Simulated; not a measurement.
# Phonons of TaAl2 in the C11b ordering, part 2 of 3

Question: is the lattice of TaAl2 in the C11b ordering stable, and if so, what are its coupling constant and resistivity?

DFT PBE, scalar-relativistic, plane waves, PAW.

So far. Step 2 (Relaxation): The largest force is now 0.0020 eV/Å and the largest stress component 0.042 GPa. The relaxed cell has a = 3.136, c = 10.048 Å (conventional setting).

The structure was built from a prototype and need not be the compound's stable phase.

## (3) Relaxing tightly for phonons

Residual forces and stress shift phonon frequencies, so the cell is relaxed again, with tight thresholds and the mesh and smearing of this input.

input.yaml reads:

```yaml
crystal:
  lattice:
    - [3.135652404, 0.0, -1.6095e-06]
    - [0.0, 3.135652404, -1.6095e-06]
    - [1.5678287809, 1.5678287809, 5.0241446601]
  atoms:
    - { symbol: Ta, position: [0.0, 0.0, 0.0] }
    - { symbol: Al, position: [0.6716991684, 0.6716991684, 0.6566016631] }
    - { symbol: Al, position: [0.3283008316, 0.3283008316, 0.3433983369] }
kpoints:
  mp_grid: { grid: [10, 10, 10] }
hamiltonian:
  xc: pbe
scf:
  occupations: { method: methfessel_paxton, width: 0.2 }
output:
  forces: true
  stress: true
  eigenvalues: true
  write_density: true
  write_potential: true
  elf: true
  volumetric_format: npy
relax:
  adjacent_minimum: "off"
  f_tol: 0.001
  max_steps: 60
  cell: { stress_tol: 0.01 }
```

Launch:

```console
dft run input.yaml --threads 4 --pin off --max-ram 8192MiB --backend cpu --events-out ev --progress --plain --runs-dir out
```

Numbers of over 12 decimals in the logs are rounded to 6 here.

What it wrote:

```text
[the first part of the log is left out]
  E_vxc        = -262.542450  (∫ρ·V_xc dr)
  E_paw        = -9331.445125  (= ΣΔE_a)
  E_vpaw       = -120.392233  (= ΣTr[D̂ρ^β])
  E_aug_tail   = 0.000140  (compensation charges beyond the density's cutoff)
  E_ewald      = -1226.937255
  E_smearing   = 0.000442  (= −TS)
  E_closure    = -0.000000  (closes the sum)
  Σ components = -11007.450312   (vs F -11007.450312, Δ=0.00e0)
--- Forces (eV/Å), atoms counted from 1 ---
  atom   1  Ta     0.00000000     0.00000000     0.00000000
  atom   2  Al    -0.00000000    -0.00000000    -0.00017072
  atom   3  Al     0.00000000     0.00000000     0.00017072
  max |Σ_I F_I| component: 0.00e0 eV/Å
--- Stress (GPa, compression-positive) ---
       -0.001067      -0.000000       0.000000
       -0.000000      -0.001067       0.000000
        0.000000       0.000000       0.003100
  P = ⅓ Tr σ = 0.0003 GPa (0.003 kbar)
--- Band table (eV; the first three rows and the last of 102) ---
[...]
--- Relaxed structure (4 steps of the walk, 4 accepted, 1 SCFs on fresh bases) ---
[...]
cell:  # Å, volume = 49.3944 Å³
    - [3.133075, -4.1273930886845146e-13, -1.608193886310501e-6]
    - [-4.1273930886859837e-13, 3.133075, -1.6081938863107872e-6]
    - [1.566540, 1.566540, 5.031946]
  atoms:
    - { symbol: Ta, position: [0, 0, 0] }
    - { symbol: Al, position: [0.671637, 0.671637, 0.656727] }
    - { symbol: Al, position: [0.328363, 0.328363, 0.343273] }
```

It took 11 s on 4 threads of Intel Xeon Platinum 8259CL at 2.50GHz (Skylake/Cascade Lake), shared host; peak memory 0.47 GiB; 28 s of CPU time.

Step by step:

```
step  energy less that of the first step (eV)  largest force component (eV/Å)  pressure (GPa)  volume (Å³)
   1                                   0.0000                          0.0021           -0.02        49.40
   2                                   0.0000                          0.0012            0.03        49.38
   3                                   0.0000                          0.0016           -0.02        49.40
   4                                   0.0000                          0.0002            0.00        49.39
   5                                   0.0000                          0.0002            0.00        49.39
```

The log counts 1 steps on a newly chosen plane-wave basis, not all of them marked here; energy and pressure can jump at such steps.

| conventional cell, symmetrised | before | after | change |
| --- | --- | --- | --- |
| a (Å) | 3.136 | 3.133 | -0.1 % |
| b (Å) | 3.136 | 3.133 | -0.1 % |
| c (Å) | 10.048 | 10.064 | +0.2 % |
| volume (Å³/atom) | 16.47 | 16.46 | -0.0 % |

The relaxed structure:

```xyz
3
Lattice="3.1331 0.0000 0.0000 0.0000 3.1331 0.0000 1.5665 1.5665 5.0319" Properties=species:S:1:pos:R:3 pbc="T T T"
Ta    0.0000    0.0000    0.0000
Al    3.1331    3.1331    3.3046
Al    1.5665    1.5665    1.7273
```

Numbers from this step:

- pressure: 3.22e-4 GPa
- volume per atom: 16.46 Å³

Valence density in the ac plane of the conventional cell at fractional y = 0.000, with atoms of Ta and Al within 0.2 Å of it. It is the smooth field of the valence electrons, not physical close to the nuclei.

Ten steps, logarithmic in the rise over the least value, from '_' (0.1 e/Å³) to '@' (4.3 e/Å³), each cell a mean:
```
@@@@@@%%**==----====**%%@@@@
%%%%##**==--------====**##%%
====--------------------====
--------::--------::::------
------::::::::::::::::------
--------::::::::::::--------
....::::--::::::::::--::::..
____..::----::::::----::____
__..::----------------::....
::--------------------------
----------------------------
::::::----------------::::::
::::::------------------::::
----------------------------
::::--------------------::::
____..::--------------::..__
____..::--::::::::----::..__
::::::----::::::::::----::::
--------::::::::::::::------
------::::::::::::::::::----
----------------------------
****++==--------------==++**
@@@@%%##++==------==++##%%@@
@@@@@@%%**==----==++##@@@@@@
```
Columns run along a (3.1 Å), rows up along c (10.1 Å), edges of the conventional cell, whose origin can differ from the input's. Atoms in or near the plane, at fractional coordinates: Ta at (0.00, 0.00), Al at (0.00, 0.33), Al at (0.00, 0.67).

Electrostatic potential energy in the ac plane of the conventional cell at fractional y = 0.000, with atoms of Ta and Al within 0.2 Å of it. With pseudopotentials it is smooth inside the atoms' cores, unlike the true potential.

Ten even steps from '0' (-43 eV) to '9' (14 eV), each cell a mean:
```
00146899986300
33568999998643
88899999999988
99999999999999
99999999999999
78899999999887
76678999998767
88767999987678
87678999997677
77789999999877
99999999999999
99999999999999
99999999999999
88999999999988
66678999998766
88768999987678
88668999987678
66788999998766
88999999999998
99999999999999
99999999999999
66789999999876
11357999987521
00036899975200
```
Columns run along a (3.1 Å; values clipped at the 3rd and 97th percentile), rows up along c (10.1 Å), edges of the conventional cell, whose origin can differ from the input's. Atoms in or near the plane, at fractional coordinates: Ta at (0.00, 0.00), Al at (0.00, 0.33), Al at (0.00, 0.67).

ELF in the ac plane of the conventional cell at fractional y = 0.000, with atoms of Ta and Al within 0.2 Å of it. It is the smooth field of the valence electrons, not physical close to the nuclei.

Ten even steps from '_' (0.05) to '@' (0.69), each cell a mean:
```
++##@@%%++--++**++--**@@@@##
%%%%**==--==##%%**==--==##%%
::::::--==**%%%%##**==--::::
++++++****##########****++++
@@@@%%####**++++****##%%%%@@
%%%%%%%%**++====++**##%%%%%%
__..--++**++++++++****==::..
..____--**##******##++::____
____::**%%@@%%%%%%@@%%==..__
==++##%%@@@@%%%%%%@@@@%%**++
############################
++++++++**************++++++
****************************
####%%%%%%%%%%%%%%%%%%%%%%##
..::++%%@@@@%%%%@@@@@@##==::
..__..==##%%%%##%%%%##--____
..____--******++****++::____
--==++****++====++******++==
@@@@@@%%##++++++++**##%%@@@@
%%%%######**********######%%
----==++**##%%%%####++====--
====--::--**%%%%##++--::--==
@@@@%%**--==**##**--==##@@@@
::++@@@@++--++**====##@@%%==
```
Columns run along a (3.1 Å), rows up along c (10.1 Å), edges of the conventional cell, whose origin can differ from the input's. Atoms in or near the plane, at fractional coordinates: Ta at (0.00, 0.00), Al at (0.00, 0.33), Al at (0.00, 0.67).

The largest force is now 1.7e-4 eV/Å and the largest stress component 0.0031 GPa, small enough for phonons.

## (4) Lattice stability: q 2×2×2, k 6×6×6

Couplings are defined for a stable lattice alone, so phonons come first.

input.yaml reads:

```yaml
crystal:
  lattice:
    - [3.1330747708, 0.0, -1.6082e-06]
    - [0.0, 3.1330747708, -1.6082e-06]
    - [1.5665399683, 1.5665399683, 5.0319455451]
  atoms:
    - { symbol: Ta, position: [0.0, 0.0, 0.0] }
    - { symbol: Al, position: [0.6716365524, 0.6716365524, 0.6567268951] }
    - { symbol: Al, position: [0.3283634476, 0.3283634476, 0.3432731049] }
kpoints:
  mp_grid: { grid: [6, 6, 6] }
hamiltonian:
  xc: pbe
scf:
  occupations: { method: methfessel_paxton, width: 0.2 }
output:
  eigenvalues: true
phonons:
  method: dfpt
  qmesh: [2, 2, 2]
  temperatures: { t_max: 1000, t_step: 50 }
  qpath:
    path:
      - [[0.0, 0.0, 0.0], [0.5, 0.5, 0.5], [0.5, 0.5, 0.75], [0.5, 0.0, 0.5], [0.0, 0.0, 0.0], [0.0, 0.0, 0.5], [0.45154045, 0.0, 0.72577022]]
      - [[0.54845955, 0.0, 0.27422978], [0.0, 0.0, 0.0]]
      - [[0.5, 0.5, 0.5], [0.54845955, 0.45154045, 0.5]]
      - [[0.45154045, 0.45154045, 0.95154045], [0.0, 0.0, 0.5]]
    npoints: 10
```

What it wrote:

```text
[...]
Crystal: 3 atoms, lattice volume = 49.394 Å³
Basis set: ecut = 420 eV, 957 PW (Γ), exchange–correlation on 80×80×80 points (8 copies of the dense FFT grid, shifted against one another)
Bands: 14, of which v1, the nominal top of the filled ones, is band 10 counted from 1 (9 counted from 0)
Symmetry: 16 space group operations
k-points: 30 of 216
[...]
SCF iter   1: F=—  HF=-11007.410896 eV  |F-HF|=—  |Δ(HF+E_count)|=         —  Δρ=4.21e-3  dr2=7.92e-3  ethr=1.77e-3  ⟨swp⟩=5.0  Hψ=2345  notcnv=0
[...]
SCF iter   8: F=-11007.409599 eV  HF=-11007.409599 eV  |F-HF|=3.64e-12  |Δ(HF+E_count)|=  1.82e-12  S|Δr|=    0.00e0  Δρ=3.11e-8  dr2=2.99e-13  ethr=1.00e-12  ⟨swp⟩=5.5  Hψ=1646  notcnv=0
SCF 1 converged in 8 iterations: F = -11007.409599 eV  dr2 = 2.99e-13
[...]
phonons: the bands overlap, so this run is a metal and interpolates without the dipole-dipole term. If the crystal is really an insulator or semiconductor, its LO-TO splitting is missing
NSCF: frozen V_eff on 30 k-points
[...]
DFPT response loops at q = (0, 0, 0) (fractional): preconditioner auto → Kerker (q_TF=auto, 2.327 Å⁻¹) (partly filled bands, converged f_vac=0.000); β = 1.00, the filter's whole step (`scf.mixing.beta` (0.50) is not read by the response loops under this deck's `scf.mixing.preconditioner`; to damp them name `kerker` or `kerker_dos`, under which they read `scf.mixing.beta`, and type it under 1.00, their step now; both keys bind the ground state too); Broyden in place of MSR1
[...]
SCF converged after 8 iterations
Stability not checked: this state was not tested for a lower state beside it, because cold or Methfessel-Paxton smearing, or corrected tetrahedra, fill the levels in a way that the test cannot read (fill_not_monotonic; see scf.lower_state_search)
Free energy (F): -11007.409599 eV
[...]
Internal energy: -11007.405479 eV  (E = F + TS)
E sigma→0 (E₀):  -11007.408569 eV
Entropy (-TS):   -0.004120 eV (-1.373 meV/atom)
Fermi energy:    12.212527 eV
[...]
--- Band table (eV; the first three rows and the last of 30) ---
  k-point 0: bands = [... 6 lower, 8.4002, 10.2116, 12.8593, 12.8593, 14.6671, 15.4918, 16.7531, 18.5416]
  k-point 1: bands = [... 6 lower, 9.2804, 10.1822, 12.9735, 12.9735, 14.5464, 15.4962, 17.0149, 17.4093]
  k-point 2: bands = [... 6 lower, 10.1255, 10.2224, 13.2559, 13.2559, 14.4718, 15.5052, 16.3388, 16.3388]
  k-point 29: bands = [... 6 lower, 8.7594, 9.6628, 10.6774, 11.3335, 11.8273, 13.9948, 15.1984, 16.2392]
--- Phonons (Γ-DFPT): 4 representative perturbations + reference (Σ response iterations 12) ---
  ASR residual: 2.005e-5 → 0.000e0 eV/Å²; symmetrization residual: 2.305e-6 eV/Å²
  ASR residual per site (eV/Å²): 7.76e-6 2.00e-5 2.00e-5
  Γ frequencies (cm⁻¹): 0.00 0.00 0.00 208.97 208.97 256.51 287.67 287.67 334.14
--- Phonons (arbitrary-q DFPT): 4 irreducible q on the 2×2×2 mesh ---
  q = [0.0000, 0.0000, 0.0000] (star 1, of the zone-centre solve; hermiticity 2.82e-7, symmetrization 1.37e-7): -0.00 -0.00 -0.00 208.97 208.97 256.51 287.67 287.67 334.14
  q = [0.0000, 0.0000, -0.5000] (star 1, 4 solved perturbations in 272 linear systems a pass and spin channel, the states on 112 of 216 k-point pairs; hermiticity 2.41e-7, symmetrization 3.77e-7): 82.91 96.94 96.94 179.52 179.52 198.75 290.49 290.49 342.62
[...]
sum rule: each row above includes the acoustic sum rule's correction from the zone centre's row sums; it moved no ω² by more than (0.45 cm⁻¹)²
  mesh force constants: q→R imaginary residual 2.29e-17; ASR residual 2.005e-5 → 0.000e0 eV/Å²; symmetrization residual 8.882e-15 eV/Å²
  interpolated dispersion: 94 rows × 9 modes
  density of states and harmonic sums: on the 22×22×12 q-mesh, interpolated from the force constants of a 2×2×2 supercell (no non-analytic term)
  largest difference from the sums on the solved wave vectors: F 1.58e-2 eV, S 3.48e-5 and C_V 1.89e-5 eV/K
  zero-point energy: 0.103260 eV/cell   skipped modes (ω ≤ 0): 1916, of them read as no rigid motion or as one in doubt: 1913 (1.344e0 modes/cell left out, lowest -125.83 cm⁻¹)   left out of the sums: 1.49e-1 of the cell's modes: C_V's classical limit lies that fraction below 3 k_B per atom; for a crystal, a wire or a layer, F and S can be off by more, and a phonons.interpolated_qmesh denser along its periods is the remedy for the sampling
```

Elapsed: 39 s, on 4 threads; peak memory 0.69 GiB.

In the SCF lines HF is the Harris–Foulkes energy and dr2 the Hartree energy of the density residual, in eV; the loop may stop once dr2 is under the threshold and the program's other checks hold. Hψ counts applications of the Hamiltonian.

This step gave:

```
share of imaginary modes in the plain interpolation between solved wavevectors : 0.1496
highest frequency, solved or plainly interpolated                              : 342.6 cm⁻¹
```

Solved on the 2×2×2 mesh alone; all other wavevectors are interpolated. Phonon branches along the path, in cm⁻¹:

```
     point  branch 1  branch 2  branch 3  branch 4  branch 5  branch 6  branch 7  branch 8  branch 9
         Γ         0         0         0       209       209       256       288       288       334
   halfway       -88       -30       105       189       200       232       298       313       328
         X       -96        43       137       164       198       262       282       324       329
   halfway       -89       -17       137       171       194       264       281       325       328
         P       -67       -67       136       184       184       265       279       326       326
   halfway       -85       -41        89       183       196       264       274       321       328
         N      -124        56        77       176       234       241       249       315       339
   halfway       -50        40        81       187       208       215       278       321       334
         Γ         0         0         0       209       209       256       288       288       334
   halfway        51        63        63       196       196       230       289       289       339
         M        83        97        97       180       180       199       290       290       343
   halfway       -79       -23        87       200       215       225       278       298       332
         S      -126        36        62       200       229       240       249       318       332
jump to S0      -126        36        62       200       229       240       249       318       332
   halfway       -46        31        94       178       202       218       276       327       334
         Γ         0         0         0       209       209       256       288       288       334
 jump to X       -96        43       137       164       198       262       282       324       329
   halfway       -95        43       137       164       196       263       281       324       329
         R       -91        42       134       165       190       266       280       325       328
 jump to G       -91        42       134       165       190       266       280       325       328
   halfway       -64        56        57       184       187       252       285       305       329
         M        83        97        97       180       180       199       290       290       343
```

The phonon branches as a text plot (rows in cm⁻¹; labels by their first letter):

```
    333 |******* ************************************************
    313 |   ******      ******  **           ***   **    ****
    294 |*******                 ************        **    ******
    274 |       **********    ***          **     ***  ****  *
    255 |**    ** ***    *****     ***       *****    **   **
    235 |  *  *            ***   **   *     ******   *       *
    216 |*****            *   *******     **** ** *****       **
    196 |  **********  ***    *****  *******  ***** ** *    ** **
    177 |         * **********         ***       ***    *********
    157 |          *                                   * **
    138 |          ***                                 *
    118 |        **   **                                **
     99 |    ****       *              ****      **       *    **
     79 |   *            ********      *** ***  *  *       *  * *
     59 |  **              ****  *    *  **   **    *       ** *
     40 |  * *    **           ** *  *    *     ***  * ***** **
     20 | *               *      ****              ***
      1 |*                         **                 *
    -19 | *      *       *       **        *  *    *          *
    -38 |  *  *     *                       **
    -58 |   *  **    ****       *                        *****
    -77 |    *      *  **      *           *      *     *
    -97 |     ******     *    *             *    *     *
   -116 |                 ****               ****
         Γ         X P      N       Γ   M    S|S     ΓR|G       M
```

Lowest modes at the softest wavevector of the mesh. The modes at q = (0.000, 0.500, 0.000) (shares of kinetic energy by element, %) (negative means imaginary):

| mode | frequency (cm⁻¹) | Ta % | Al % |
| --- | --- | --- | --- |
| 1 | -124.0 | 77 | 23 |
| 2 | 55.6 | 99 | 1 |
| 3 | 77.0 | 89 | 11 |
| 4 | 176.3 | 0 | 100 |
| 5 | 233.7 | 30 | 70 |
| 6 | 241.3 | 0 | 100 |

Displacements in mode 1 (-124.0 cm⁻¹), the largest set to 1, in the home cell:
```
Ta1  0.00  1.00 -0.24
Al2  0.00  0.49 -0.91
Al3  0.00 -0.49  0.91
```

Displacements in mode 6 (241.3 cm⁻¹), the largest set to 1, in the home cell:
```
Ta1 0.00 0.00 0.00
Al2 1.00 0.00 0.00
Al3 1.00 0.00 0.00
```

Among the solved wavevectors the lowest mode, translations apart, is -124 cm⁻¹, imaginary.

(Continued in part 3 of 3.)

[Logs are printed without paths, hosts, clocks, repeated set-up lines and the standing remarks that a program may print on its own settings, such as how far it seeks lower states.]

[Hosts, paths, dates, database ids (printed as entryN), source tags and the programs' standing remarks are cut or masked in the printed files.]
